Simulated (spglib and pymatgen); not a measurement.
Space group P6₃/mmc (No. 194); a = 4.768 Å, b = 4.768 Å, c = 15.699 Å, α = 90.00°, β = 90.00°, γ = 120.00°

| atom | site | symmetry | x | y | z |
|---|---|---|---|---|---|
| K | 2a | -3m. | 0.0000 | 0.0000 | 0.0000 |
| K | 2d | -6m2 | 0.6667 | 0.3333 | 0.2500 |

In the conventional cell, repeated periodically, the K atom at (0.6667, 0.3333, 0.2500) of the first cell is replaced by Sc; no atom relaxes.

Give the symmetry of the changed crystal and its independent sites.

Hexagonal, point group -6m2 (order 12, from 24), Pearson symbol hP4. Sites in one of the equivalent settings:

Space group P-6m2 (No. 187); a = b = 4.7684 Å, c = 15.6992 Å, α = β = 90.00°, γ = 120.00°

| atom | site | symmetry | x | y | z |
|---|---|---|---|---|---|
| K | 2g | 3m. | 0.0000 | 0.0000 | 0.2500 |
| K | 1d | -6m2 | 0.3333 | 0.6667 | 0.5000 |
| Sc | 1e | -6m2 | 0.6667 | 0.3333 | 0.0000 |

Structure: Materials Project mp-604318, relaxed with DFT. Worked out with spglib and pymatgen to 0.01 Å.
